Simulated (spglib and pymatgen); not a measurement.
## Rb₂EuCl₅ in Pnma

Space group Pnma (No. 62); a = 13.155 Å, b = 8.968 Å, c = 8.139 Å, α = 90.00°, β = 90.00°, γ = 90.00°

```csv
atom,site,symmetry,x,y,z
Rb,8d,1,0.1699,0.5047,0.0553
Eu,4c,.m.,0.4977,0.2500,0.0610
Cl,4c,.m.,0.1768,0.7500,0.3791
Cl,8d,1,0.0758,0.0382,0.6600
Cl,4c,.m.,0.4894,0.2500,0.4063
Cl,4c,.m.,0.1985,0.2500,0.3453
```

**Question.** Generate every atomic position in the conventional cell.

**Answer.** 32 atoms, in fractional coordinates:

```csv
atom,x,y,z
Rb,0.1699,0.5047,0.0553
Rb,0.1699,0.9953,0.0553
Rb,0.3301,0.0047,0.5553
Rb,0.3301,0.4953,0.5553
Rb,0.6699,0.5047,0.4447
Rb,0.6699,0.9953,0.4447
Rb,0.8301,0.0047,0.9447
Rb,0.8301,0.4953,0.9447
Eu,0.0023,0.7500,0.5610
Eu,0.4977,0.2500,0.0610
Eu,0.5023,0.7500,0.9390
Eu,0.9977,0.2500,0.4390
Cl,0.1768,0.7500,0.3791
Cl,0.3232,0.2500,0.8791
Cl,0.6768,0.7500,0.1209
Cl,0.8232,0.2500,0.6209
Cl,0.0758,0.0382,0.6600
Cl,0.0758,0.4618,0.6600
Cl,0.4242,0.5382,0.1600
Cl,0.4242,0.9618,0.1600
Cl,0.5758,0.0382,0.8400
Cl,0.5758,0.4618,0.8400
Cl,0.9242,0.5382,0.3400
Cl,0.9242,0.9618,0.3400
Cl,0.0106,0.7500,0.9063
Cl,0.4894,0.2500,0.4063
Cl,0.5106,0.7500,0.5937
Cl,0.9894,0.2500,0.0937
Cl,0.1985,0.2500,0.3453
Cl,0.3015,0.7500,0.8453
Cl,0.6985,0.2500,0.1547
Cl,0.8015,0.7500,0.6547
```

The structure is the DFT-relaxed one (GGA, GGA+U or r2SCAN) of Materials Project entry mp-1209650. Worked out with spglib and pymatgen to 0.01 Å.
